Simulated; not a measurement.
# Na on Cu(110): change of the work function, part 3 of 4

How does Na on the hollow site change the work function of Cu(110) as the layer fills?

Plane-wave DFT, PBE, built-in PAW.

So far, work function, upper face (eV): step 2 (the clean slab) 4.43; step 3 (37 atoms, coverage 0.111 ML, cell 3x3) 3.31.

## (4) Adsorbate added, k-mesh 6×6×1, coverage 0.25 ML

System of this step: Na/Cu(110). The cell holds 17 atoms: 16 Cu and 1 Na. Its edges and angles: a = 7.220 Å, b = 5.105 Å, c = 23.924 Å, α = 90.0°, β = 90.0°, γ = 90.0°. Vacuum lies along c.

Another coverage, to see how the dipoles act on each other as their distance changes.

input.yaml

```yaml
crystal:
  lattice:
    - [7.22, 0.0, 0.0]
    - [0.0, 5.1053109602, 0.0]
    - [0.0, 0.0, 23.9244019817]
  atoms:
    - { symbol: Cu, position: [0.25, 0.25, 0.3761849515] }
    - { symbol: Cu, position: [0.0, 0.0, 0.429533317] }
    - { symbol: Cu, position: [0.25, 0.25, 0.4860600354] }
    - { symbol: Cu, position: [0.0, 0.0, 0.5348113133] }
    - { symbol: Cu, position: [0.25, 0.75, 0.3761849515] }
    - { symbol: Cu, position: [0.0, 0.5, 0.429533317] }
    - { symbol: Cu, position: [0.25, 0.75, 0.4860600354] }
    - { symbol: Cu, position: [0.0, 0.5, 0.5348113133] }
    - { symbol: Cu, position: [0.75, 0.25, 0.3761849515] }
    - { symbol: Cu, position: [0.5, 0.0, 0.429533317] }
    - { symbol: Cu, position: [0.75, 0.25, 0.4860600354] }
    - { symbol: Cu, position: [0.5, 0.0, 0.5348113133] }
    - { symbol: Cu, position: [0.75, 0.75, 0.3761849515] }
    - { symbol: Cu, position: [0.5, 0.5, 0.429533317] }
    - { symbol: Cu, position: [0.75, 0.75, 0.4860600354] }
    - { symbol: Cu, position: [0.5, 0.5, 0.5348113133] }
    - { symbol: Na, position: [0.25, 0.25, 0.6238150485] }
kpoints:
  mp_grid: { grid: [6, 6, 1] }
hamiltonian:
  xc: pbe
scf:
  occupations: { method: fermi_dirac, width: 0.1 }
  convergence: { dr2_threshold: 1.0e-08 }
efield:
  axis: 3
  dipole_correction: true
  ramp_position: 0.97
  ramp_width: 0.06
relax:
  f_tol: 0.02
  max_steps: 60
  constraints: [{ sites: [0, 1, 4, 5, 8, 9, 12, 13] }]
output:
  dos: { projected: true, e_range: [-8, 4] }
  write_potential: true
  write_density: true
  volumetric_format: npy
  elf: true
```

Run with:

```
> dft run input.yaml --threads 4 --pin off --max-ram 16384MiB --backend cpu --events-out ev --progress --plain --runs-dir out
```

Numbers of over 12 decimals in the logs are rounded to 6 here.

What it wrote:

```text
[...]
Crystal: 17 atoms, lattice volume = 881.862 Å³
Basis set: ecut = 420 eV, 17239 PW (Γ), exchange–correlation on 100×72×320 points (8 copies of the dense FFT grid, shifted against one another)
Bands: 188, of which v1, the nominal top of the filled ones, is band 157 counted from 1 (156 counted from 0)
Symmetry: 4 space group operations
[...]
k-points: 16 of 36
[...]
SCF iter   1: F=—  HF=-107482.581557 eV  |F-HF|=—  |Δ(HF+E_count)|=         —  Δρ=1.83e-3  dr2=1.71e-1  ethr=1.77e-3  p=0.417 e·Å  D=8.56e-2 V/Å  ΔV_dip=-2.05 eV  dr2_dipole=6.72e-5  V_vac-E_F(+/−)=2.26/4.30 eV  ⟨swp⟩=8.5  Hψ=13080  notcnv=0  defer=103
[...]
SCF iter  12: F=-107482.591889 eV  HF=-107482.591889 eV  |F-HF|=1.04e-8  |Δ(HF+E_count)|=   7.42e-7  Δρ=1.06e-6  dr2=7.24e-9  ethr=3.19e-12  p=0.450 e·Å  D=9.24e-2 V/Å  ΔV_dip=-2.21 eV  dr2_dipole=2.16e-10  V_vac-E_F(+/−)=2.23/4.44 eV  ⟨swp⟩=15.6  Hψ=24859  notcnv=0
SCF 1 converged in 12 iterations: F = -107482.591889 eV  dr2 = 7.24e-9
[...]
relax step   1: F+E_penalty+E_count = -107482.59188931 eV  Δ(F+E_penalty+E_count) = +0.000e0 eV  max|allowed force component| = 3.544e-1 eV/Å  Δτ_max = 0.0000 Å  (12 SCF iters, accepted)
[...]
SCF iter  10: F=-107482.618556 eV  HF=-107482.618556 eV  |F-HF|=4.01e-8  |Δ(HF+E_count)|=   8.66e-8  Δρ=6.20e-7  dr2=3.52e-9  ethr=3.19e-12  p=0.436 e·Å  D=8.95e-2 V/Å  ΔV_dip=-2.14 eV  dr2_dipole=1.58e-10  V_vac-E_F(+/−)=2.31/4.45 eV  ⟨swp⟩=13.0  Hψ=19961  notcnv=0
SCF 2 converged in 10 iterations: F = -107482.618556 eV  dr2 = 3.52e-9
relax step   2: F+E_penalty+E_count = -107482.61855620 eV  Δ(F+E_penalty+E_count) = -2.667e-2 eV  max|allowed force component| = 2.348e-1 eV/Å  Δτ_max = 0.0799 Å  (10 SCF iters, accepted)
SCF iter   1: F=—  HF=-107482.649489 eV  |F-HF|=—  |Δ(HF+E_count)|=         —  Δρ=2.15e-3  dr2=3.04e-2  ethr=6.74e-5  p=0.436 e·Å  D=8.95e-2 V/Å  ΔV_dip=-2.14 eV  dr2_dipole=1.87e-3  V_vac-E_F(+/−)=2.32/4.46 eV  ⟨swp⟩=5.8  Hψ=7850  notcnv=0  defer=224
[...]
SCF iter  12: F=-107482.641789 eV  HF=-107482.641789 eV  |F-HF|=2.91e-8  |Δ(HF+E_count)|=   4.78e-8  Δρ=3.81e-7  dr2=1.27e-9  ethr=3.19e-12  p=0.401 e·Å  D=8.22e-2 V/Å  ΔV_dip=-1.97 eV  dr2_dipole=3.85e-11  V_vac-E_F(+/−)=2.49/4.46 eV  ⟨swp⟩=13.4  Hψ=19806  notcnv=0
SCF 3 converged in 12 iterations: F = -107482.641789 eV  dr2 = 1.27e-9
[...]
relax step   3: F+E_penalty+E_count = -107482.64178918 eV  Δ(F+E_penalty+E_count) = -2.323e-2 eV  max|allowed force component| = 9.387e-2 eV/Å  Δτ_max = 0.1799 Å  (12 SCF iters, accepted)
[...]
relax step   4: F+E_penalty+E_count = -107482.64509539 eV  Δ(F+E_penalty+E_count) = -3.306e-3 eV  max|allowed force component| = 2.123e-2 eV/Å  Δτ_max = 0.0375 Å  (9 SCF iters, accepted)
SCF iter   1: F=—  HF=-107482.646672 eV  |F-HF|=—  |Δ(HF+E_count)|=         —  Δρ=5.98e-4  dr2=1.65e-3  ethr=2.81e-6  p=0.408 e·Å  D=8.38e-2 V/Å  ΔV_dip=-2.01 eV  dr2_dipole=7.59e-7  V_vac-E_F(+/−)=2.45/4.46 eV  ⟨swp⟩=3.0  Hψ=7842  notcnv=0  defer=249
[...]
SCF iter   8: F=-107482.645487 eV  HF=-107482.645487 eV  |F-HF|=1.78e-8  |Δ(HF+E_count)|=   5.16e-8  Δρ=9.80e-7  dr2=7.28e-9  ethr=3.19e-12  p=0.408 e·Å  D=8.37e-2 V/Å  ΔV_dip=-2.00 eV  dr2_dipole=1.33e-13  V_vac-E_F(+/−)=2.45/4.46 eV  ⟨swp⟩=10.4  Hψ=21370  notcnv=0
SCF 5 converged in 8 iterations: F = -107482.645487 eV  dr2 = 7.28e-9
relax step   5: F+E_penalty+E_count = -107482.64548727 eV  Δ(F+E_penalty+E_count) = -3.919e-4 eV  max|allowed force component| = 2.683e-3 eV/Å  Δτ_max = 0.0114 Å  (8 SCF iters, accepted)
[...]
SCF converged after 8 iterations
Free energy (F): -107482.645487 eV
[...]
Internal energy: -107482.426663 eV  (E = F + TS)
E sigma→0 (E₀):  -107482.536075 eV
Entropy (-TS):   -0.218825 eV (-12.872 meV/atom)
Fermi energy:    1.083537 eV
Dipole field:    D = 0.083673 V/Å  (p = 0.407781 e·Å, saw-weighted, corrected)
Work function:   Φ+ = 2.4545 eV   Φ− = 4.4563 eV
[...]
--- Forces (eV/Å), atoms counted from 1 ---
  atom   1  Cu     0.00000000     0.00000000     0.44259334
  atom   2  Cu     0.12842038    -0.00644470    -0.39836944
  atom   3  Cu    -0.00000000     0.00000000    -0.00048605
  atom   4  Cu    -0.00009492    -0.00171750     0.00039316
  atom   5  Cu     0.00000000     0.00000000     0.45154252
  atom   6  Cu     0.12842038     0.00644470    -0.39836944
  atom   7  Cu     0.00000000     0.00000000     0.00145381
  atom   8  Cu    -0.00009492     0.00171750     0.00039316
  atom   9  Cu     0.00000000     0.00000000     0.35202294
  atom  10  Cu    -0.12842038    -0.00644470    -0.39836944
  atom  11  Cu     0.00000000     0.00000000     0.00268279
  atom  12  Cu     0.00009492    -0.00171750     0.00039316
  atom  13  Cu     0.00000000     0.00000000     0.33917988
  atom  14  Cu    -0.12842038     0.00644470    -0.39836944
  atom  15  Cu     0.00000000     0.00000000     0.00100184
  atom  16  Cu     0.00009492     0.00171750     0.00039316
  atom  17  Na     0.00000000     0.00000000     0.00191794
  max |Σ_I F_I| component: 3.88e-6 eV/Å
--- Band table (eV; the first three rows and the last of 16) ---
  k-point 0: bands = [... 153 lower, 0.1358, 0.1902, 1.1573, 1.1671, 1.6624, 1.7118, 2.0139, 2.0722, ... 27 higher]
  k-point 1: bands = [... 153 lower, 0.1981, 0.4438, 0.4961, 0.7041, 1.1665, 1.2101, 2.2223, 2.2477, ... 27 higher]
  k-point 2: bands = [... 153 lower, -0.2244, 0.4948, 0.5251, 0.6369, 1.0296, 1.0749, 2.2145, 2.6280, ... 27 higher]
  k-point 15: bands = [... 153 lower, -0.0230, -0.0195, 0.0043, 1.9223, 2.0779, 2.1206, 2.2484, 2.8863, ... 27 higher]
--- Relaxed structure (5 steps of the walk, 5 accepted, 0 SCFs on fresh bases) ---
  F+E_penalty+E_count = -107482.64548727 eV   max|allowed force component| = 2.683e-3 eV/Å
  atoms:
    - { symbol: Cu, position: [0.25, 0.25, 0.376185] }
    - { symbol: Cu, position: [0.0, 0.0, 0.429533317] }
    - { symbol: Cu, position: [0.25, 0.25, 0.488149] }
    - { symbol: Cu, position: [-0.00812736, -0.000753587, 0.535239] }
    - { symbol: Cu, position: [0.25, 0.750000, 0.376185] }
    - { symbol: Cu, position: [0.0, 0.5, 0.429533317] }
    - { symbol: Cu, position: [0.25, 0.750000, 0.488726] }
    - { symbol: Cu, position: [-0.00812736, 0.500754, 0.535239] }
    - { symbol: Cu, position: [0.750000, 0.25, 0.376185] }
    - { symbol: Cu, position: [0.5, 0.0, 0.429533317] }
    - { symbol: Cu, position: [0.750000, 0.25, 0.484526] }
    - { symbol: Cu, position: [0.508127, -0.000753587, 0.535239] }
    - { symbol: Cu, position: [0.750000, 0.750000, 0.376185] }
    - { symbol: Cu, position: [0.5, 0.5, 0.429533317] }
    - { symbol: Cu, position: [0.750000, 0.750000, 0.484138] }
    - { symbol: Cu, position: [0.508127, 0.500754, 0.535239] }
    - { symbol: Na, position: [0.25, 0.25, 0.614271] }
```

Run time: 14 min. Hardware: 4 threads of Arm Neoverse N1, shared host; peak memory 4.6 GiB; 54 min of CPU time.

The steps of the relaxation:

```
step  energy less that of the first step (eV)  largest force component (eV/Å)
   1                                   0.0000                          0.3544
   2                                  -0.0267                          0.2348
   3                                  -0.0499                          0.0939
   4                                  -0.0532                          0.0212
   5                                  -0.0536                          0.0027
```

The run keeps the 4 symmetry operations that it works with, so distortions that break them were not tested.

The atoms that moved most (Å):

```
atom      dx      dy      dz  length
Na17   0.000   0.000  -0.228   0.228
 Cu7   0.000   0.000   0.064   0.064
 Cu8  -0.059   0.004   0.010   0.060
 Cu4  -0.059  -0.004   0.010   0.060
Cu16   0.059   0.004   0.010   0.060
Cu12   0.059  -0.004   0.010   0.060
 Cu3   0.000   0.000   0.050   0.050
Cu15   0.000   0.000  -0.046   0.046
```

Final coordinates:

```cif
data_structure
_symmetry_space_group_name_H-M 'P 1'
_symmetry_Int_Tables_number 1
_cell_length_a 7.2200
_cell_length_b 5.1053
_cell_length_c 23.9244
_cell_angle_alpha 90.000
_cell_angle_beta 90.000
_cell_angle_gamma 90.000
_cell_volume 881.86
loop_
_atom_site_label
_atom_site_type_symbol
_atom_site_fract_x
_atom_site_fract_y
_atom_site_fract_z
_atom_site_occupancy
Cu1 Cu 0.25000 0.25000 0.37618 1
Cu2 Cu 0.00000 0.00000 0.42953 1
Cu3 Cu 0.25000 0.25000 0.48815 1
Cu4 Cu 0.99187 0.99925 0.53524 1
Cu5 Cu 0.25000 0.75000 0.37618 1
Cu6 Cu 0.00000 0.50000 0.42953 1
Cu7 Cu 0.25000 0.75000 0.48873 1
Cu8 Cu 0.99187 0.50075 0.53524 1
Cu9 Cu 0.75000 0.25000 0.37618 1
Cu10 Cu 0.50000 0.00000 0.42953 1
Cu11 Cu 0.75000 0.25000 0.48453 1
Cu12 Cu 0.50813 0.99925 0.53524 1
Cu13 Cu 0.75000 0.75000 0.37618 1
Cu14 Cu 0.50000 0.50000 0.42953 1
Cu15 Cu 0.75000 0.75000 0.48414 1
Cu16 Cu 0.50813 0.50075 0.53524 1
Na17 Na 0.25000 0.25000 0.61427 1
```

This step gave:

```
energy at zero smearing        : -107482.5361 eV
work function, upper face      : 2.454 eV
work function, lower face      : 4.456 eV
dipole along the normal        : 0.4078 e·Å
step between the vacuum levels : -2.002 eV
```

The density of states has structure finer than the step of the table below, so its rows give means over 0.25 eV, whole bins alone (the curve runs from -8 to 1.98 eV). Peaks (eV: height): -2.770: 85.6, -2.710: 84.1, -2.260: 92.1, -2.050: 75.5, -1.740: 138, -1.620: 122, -1.500: 90.0.

Table of density of states by energy, zero at the Fermi level; means over each step:

```csv
energy (eV),density of states (states/eV a cell)
-7.75,1.66
-7.50,1.44
-7.25,1.59
-7.00,1.70
-6.75,1.93
-6.50,2.18
-6.25,1.35
-6.00,1.61
-5.75,3.51
-5.50,4.79
-5.25,4.49
-5.00,6.63
-4.75,7.84
-4.50,14.8
-4.25,20.3
-4.00,26.0
-3.75,31.7
-3.50,40.5
-3.25,41.5
-3.00,55.1
-2.75,67.5
-2.50,51.3
-2.25,66.1
-2.00,60.6
-1.75,97.4
-1.50,67.6
-1.25,8.09
-1.00,6.91
-0.75,5.90
-0.50,6.12
-0.25,4.96
0.00,6.12
0.25,7.96
0.50,4.40
0.75,5.65
1.00,6.19
1.25,6.03
1.50,6.68
1.75,8.68
```

Projected DOS per atom over height of the atomic layer and energy from the Fermi level. Layers: Cu4 Cu4 Cu4 Cu4 Na from below.

Values in states/eV, 22 rows by 5 columns, each cell a mean:
```
0.25 0.22 0.19 0.21 0.60
0.22 0.19 0.15 0.21 0.94
0.25 0.21 0.21 0.24 0.28
0.25 0.22 0.23 0.23 0.19
0.33 0.27 0.30 0.29 0.24
0.37 0.26 0.29 0.28 0.33
0.47 0.36 0.38 0.33 0.26
4.13 2.49 1.97 2.10 0.07
6.42 3.51 3.71 5.88 0.13
3.93 2.93 3.14 4.20 0.11
3.47 3.84 3.59 3.99 0.08
2.17 3.24 2.91 2.69 0.07
1.05 2.81 2.89 1.91 0.05
0.62 1.82 2.14 0.93 0.02
0.41 0.91 1.11 0.59 0.02
0.24 0.44 0.45 0.32 0.02
0.22 0.33 0.30 0.27 0.03
0.06 0.15 0.16 0.09 0.01
0.05 0.16 0.17 0.08 0.00
0.05 0.16 0.17 0.07 0.01
0.04 0.13 0.14 0.06 0.00
0.04 0.14 0.16 0.06 0.00
```
Columns: height of the atomic layer (Å) from 9 to 14.7 (not evenly spaced); rows upwards: energy from the Fermi level (eV) from -7.96 to 1.95.

ELF in the ca plane at fractional y = 0.250, with atoms of Cu and Na within 0.2 Å of it. It is the smooth field of the valence electrons, not physical close to the nuclei.

Ten even steps from '0' (0.00) to '9' (0.83), each cell a mean:
```
00000011223322222232233333221100000000000000
00000111122333222233333322110000000000000000
00000111222233222223332211000000000000000000
00001112364222236422222110000000000000000000
00001112596222259722221100000000000000000000
00001112364222235422222110000000000000000000
00000111222233222223332211100000000000000000
00000111122333222233333322110000000000000000
00000011223322222232233333221100000000000000
00000011223322222222334432111110000000000000
00000111222332222233333210000110000000000000
00000111122233222223332011000011000000000000
00001111232222223322320266510001000000000000
00001112586222238732211554730001100000000000
00001112586222238732211554730001100000000000
00001111232222223322320266510001000000000000
00000111112233221223332011000011000000000000
00000111223332222233333210000110000000000000
00000011223322222222334432111110000000000000
```
Columns run along c (16.0 Å, from fractional 0.24 to 0.91 of the cell), rows up along a (7.2 Å). Atoms in or near the plane, at fractional coordinates: Cu at (0.38, 0.25), Cu at (0.49, 0.25), Cu at (0.38, 0.75), Cu at (0.48, 0.75), Na at (0.61, 0.25).

Electrostatic potential energy in the ca plane at fractional y = 0.250, with atoms of Cu and Na within 0.2 Å of it. With pseudopotentials it is smooth inside the atoms' cores, unlike the true potential.

Ten even steps from '0' (-48 eV) to '9' (5 eV), each cell a mean:
```
99999999999999999999999999999999999999999999
99999999999999999999999999999999999999999999
99999998646899864589999999999999999999999999
99999996101589610059999999999999999999999999
99999984000388500038999999999999999999999999
99999996101589610059999999999999999999999999
99999998656899865589999999999999999999999999
99999999999999998999999999999999999999999999
99999999999999999999999999999999999999999999
99999999999999999999999999999999999999999999
99999999999999999999999999999999999999999999
99999999878999987789999988899999999999999999
99999997313799852258999744689999999999999999
99999985000489610028998500378999999999999999
99999985000489610028998500378999999999999999
99999997313799852258999744789999999999999999
99999999878999987789999988899999999999999999
99999999999999999999999999999999999999999999
99999999999999999999999999999999999999999999
```
Columns run along c (16.0 Å, from fractional 0.24 to 0.91 of the cell; values clipped at the 3rd and 97th percentile), rows up along a (7.2 Å). Atoms in or near the plane, at fractional coordinates: Cu at (0.38, 0.25), Cu at (0.49, 0.25), Cu at (0.38, 0.75), Cu at (0.48, 0.75), Na at (0.61, 0.25).

Valence density in the ca plane at fractional y = 0.250, with atoms of Cu and Na within 0.2 Å of it. It is the smooth field of the valence electrons, not physical close to the nuclei.

Ten steps, logarithmic in the rise over the least value, from '0' (0 e/Å³) to '9' (47 e/Å³), each cell a mean:
```
00000000000000000000000000000000000000000000
00000000000000000000000000000000000000000000
00000000232100123210000000000000000000000000
00000002676210257630000000000000000000000000
00000003798311379841000000000000000000000000
00000002576210257620000000000000000000000000
00000000232100123210000000000000000000000000
00000000000000000000000000000000000000000000
00000000000000000000000000000000000000000000
00000000000000000000000000000000000000000000
00000000000000000000000000000000000000000000
00000000111100011110000000000000000000000000
00000001454200135520000134200000000000000000
00000002797310269841000367400000000000000000
00000002797310269841000377400000000000000000
00000001454100135520000134100000000000000000
00000000111000011110000000000000000000000000
00000000000000000000000000000000000000000000
00000000000000000000000000000000000000000000
```
Columns run along c (16.0 Å, from fractional 0.24 to 0.91 of the cell), rows up along a (7.2 Å). Atoms in or near the plane, at fractional coordinates: Cu at (0.38, 0.25), Cu at (0.49, 0.25), Cu at (0.38, 0.75), Cu at (0.48, 0.75), Na at (0.61, 0.25).

The relaxation took 5 steps and lowered the energy by 0.054 eV; the largest force on the free atoms ends at 0.0027 eV/Å.

By hand: a sheet of dipoles makes a step −p/(ε₀A) in the electron's potential. With e/ε₀ = 180.95 V·Å, p = 0.4078 e·Å and A = 36.86 Å², that is −180.95 × (0.4078) / 36.86 = -2.002 eV, and the two vacuum levels of the run differ by -2.002 eV.

The covered face has 2.45 eV, -1.98 eV against the clean one; the bare back face has moved by +0.03 eV, a measure of how thin the slab is.

## (5) The covered slab, k-mesh 6×6×1, coverage 0.5 ML

System of this step: Na/Cu(110). The cell holds 18 atoms: 16 Cu and 2 Na. Cell: a = 7.220 Å, b = 5.105 Å, c = 23.924 Å, α = 90.0°, β = 90.0°, γ = 90.0°. Vacuum lies along c.

Another coverage, to see how the dipoles act on each other as their distance changes.

input.yaml, as its differences from that of step 4:

```diff
@@ -23,2 +23,3 @@
     - { symbol: Na, position: [0.25, 0.25, 0.6238150485] }
+    - { symbol: Na, position: [0.75, 0.25, 0.6238150485] }
 kpoints:
```

What it wrote:

```text
[...]
Crystal: 18 atoms, lattice volume = 881.862 Å³
Basis set: ecut = 420 eV, 17239 PW (Γ), exchange–correlation on 100×72×320 points (8 copies of the dense FFT grid, shifted against one another)
Bands: 194, of which v1, the nominal top of the filled ones, is band 161 counted from 1 (160 counted from 0)
Symmetry: 8 space group operations
[...]
- { symbol: Cu, position: [2.0558562337312704e-19, 0.501357, 0.535184] }
[...]
- { symbol: Cu, position: [0.750000, 0.750000, 0.376185] }
    - { symbol: Cu, position: [0.5, 0.5, 0.429533317] }
    - { symbol: Cu, position: [0.750000, 0.750000, 0.485750] }
    - { symbol: Cu, position: [0.5, 0.501357, 0.535184] }
    - { symbol: Na, position: [0.25, 0.25, 0.615297] }
    - { symbol: Na, position: [0.750000, 0.25, 0.615297] }
[key lines of the parts left out:]
SCF converged after 10 iterations
Free energy (F): -108969.657038 eV
Fermi energy:    1.433385 eV
Dipole field:    D = 0.095517 V/Å  (p = 0.465502 e·Å, saw-weighted, corrected)
Work function:   Φ+ = 2.1173 eV   Φ− = 4.4025 eV
```

Elapsed: 12 min, on 4 threads; peak memory 4.8 GiB; 46 min of CPU time.

(Part 3 of 4 ends here.)

[Logs are printed without paths, hosts, clocks, repeated set-up lines and the standing remarks that a program may print on its own settings, such as how far it seeks lower states.]

[Hosts, paths, dates, database ids (printed as entryN), source tags and the programs' standing remarks are cut or masked in the printed files.]

[Maps of the electrostatic potential energy from the program leave out the sawtooth potential of an applied field or a dipole correction, so their vacuum need not be flat; planar profiles and work functions include it.]
